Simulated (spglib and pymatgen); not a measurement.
Space group Cmcm (No. 63); a = 10.4682 Å, b = 8.4587 Å, c = 10.6157 Å, α = β = γ = 90.00°

```
atom  site  symmetry       x       y       z
----  ----  --------  ------  ------  ------
Eu      8e       2..  0.2055  0.0000  0.0000
Eu      4c       m2m  0.0000  0.3617  0.2500
Sn      8g       ..m  0.2954  0.2146  0.2500
Sn      4c       m2m  0.0000  0.0310  0.7500
Sn      8f       m..  0.0000  0.6931  0.0509
```

Question: Generate every atomic position in the conventional cell.

Answer: 32 atoms, in fractional coordinates:

```tsv
atom	x	y	z
Eu	0.2055	0.0000	0.0000
Eu	0.2055	0.0000	0.5000
Eu	0.2945	0.5000	0.0000
Eu	0.2945	0.5000	0.5000
Eu	0.7055	0.5000	0.0000
Eu	0.7055	0.5000	0.5000
Eu	0.7945	0.0000	0.0000
Eu	0.7945	0.0000	0.5000
Eu	0.0000	0.3617	0.2500
Eu	0.0000	0.6383	0.7500
Eu	0.5000	0.1383	0.7500
Eu	0.5000	0.8617	0.2500
Sn	0.2046	0.2854	0.7500
Sn	0.2046	0.7146	0.2500
Sn	0.2954	0.2146	0.2500
Sn	0.2954	0.7854	0.7500
Sn	0.7046	0.2146	0.2500
Sn	0.7046	0.7854	0.7500
Sn	0.7954	0.2854	0.7500
Sn	0.7954	0.7146	0.2500
Sn	0.0000	0.0310	0.7500
Sn	0.0000	0.9690	0.2500
Sn	0.5000	0.4690	0.2500
Sn	0.5000	0.5310	0.7500
Sn	0.0000	0.3069	0.5509
Sn	0.0000	0.3069	0.9491
Sn	0.0000	0.6931	0.0509
Sn	0.0000	0.6931	0.4491
Sn	0.5000	0.1931	0.0509
Sn	0.5000	0.1931	0.4491
Sn	0.5000	0.8069	0.5509
Sn	0.5000	0.8069	0.9491
```

The structure is the DFT-relaxed one (GGA, GGA+U or r2SCAN) of Materials Project entry mp-1212891. Analysis: spglib and pymatgen, 0.01 Å.
